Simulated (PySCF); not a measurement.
C4H7FO, SMILES C1[C@H](O)C[C@@H]1F. Geometry optimised at PBE0-D3(BJ)/def2-SVP. The structure was generated by enumeration; whether it is a known compound was not checked. The values are those of a single conformer.

Give the equilibrium geometry at PBE0-D3(BJ)/def2-SVP (PySCF confirms it by a frequency run) as a Z-matrix. (An estimate is asked for; the answer gives what the named calculation found.)

One answer among several that fit: 
```
C
O 1 1.3924
H 2 0.9627 1 108.43
H 1 1.1074 2 111.49 3 -52.80
C 1 1.5320 4 110.74 2 128.41
H 5 1.0988 1 119.52 4 -31.21
H 5 1.1005 6 109.86 1 126.54
C 5 1.5283 6 119.70 7 127.56
F 8 1.3664 5 116.71 6 -97.23
H 8 1.1031 9 107.84 5 -128.09
C 8 1.5285 10 112.70 9 130.35
H 11 1.0998 8 119.28 10 -28.31
H 11 1.1005 12 110.07 8 127.22
```
